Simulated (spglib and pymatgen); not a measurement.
Total pair distribution g(r) of the ideal crystal, all pairs weighted alike, broadened by a Gaussian of σ = 0.08 Å:

(r (Å), g(r)): (1.6, 0.00); (1.7, 0.06); (1.8, 0.36); (1.9, 0.60); (2.0, 1.21); (2.1, 1.43); (2.2, 1.23); (2.3, 2.43); (2.4, 1.81); (2.5, 1.51); (2.6, 2.06); (2.7, 1.98); (2.8, 1.29); (2.9, 0.82); (3.0, 0.29); (3.1, 0.67); (3.2, 0.67); (3.3, 0.14); (3.4, 0.07); (3.5, 0.45); (3.6, 1.02); (3.7, 0.88); (3.8, 0.78); (3.9, 1.00); (4.0, 1.26); (4.1, 1.87); (4.2, 1.72); (4.3, 0.68); (4.4, 1.00); (4.5, 1.93); (4.6, 0.92); (4.7, 0.26); (4.8, 0.68); (4.9, 1.19); (5.0, 1.47); (5.1, 1.26); (5.2, 1.33); (5.3, 1.06); (5.4, 0.48); (5.5, 0.56); (5.6, 0.57); (5.7, 0.49); (5.8, 0.68); (5.9, 1.44); (6.0, 1.55)

Question: Pick the candidate that matches the pair distribution.
(A) Mn2B4Mo, Immm (No. 71), a = 3.0208 Å, b = 3.0873 Å, c = 12.8847 Å, α = β = γ = 90.00°
(B) Co(BMo)2, Immm (No. 71), a = 3.1549 Å, b = 4.5429 Å, c = 7.0799 Å, α = β = γ = 90.00°
(C) TaB2Mo, Amm2 (No. 38), a = 3.1221 Å, b = 3.2232 Å, c = 8.5689 Å, α = β = γ = 90.00°

Answer: B, Co(BMo)2, Immm (No. 71), a = 3.1549 Å, b = 4.5429 Å, c = 7.0799 Å, α = β = γ = 90.00°

Other candidates: Mn2B4Mo, DFT-relaxed, Materials Project mp-1078108; TaB2Mo, DFT-relaxed, Materials Project mp-1217965.

Structure: Materials Project mp-1069105, relaxed with DFT. Analysis: spglib and pymatgen, 0.01 Å.
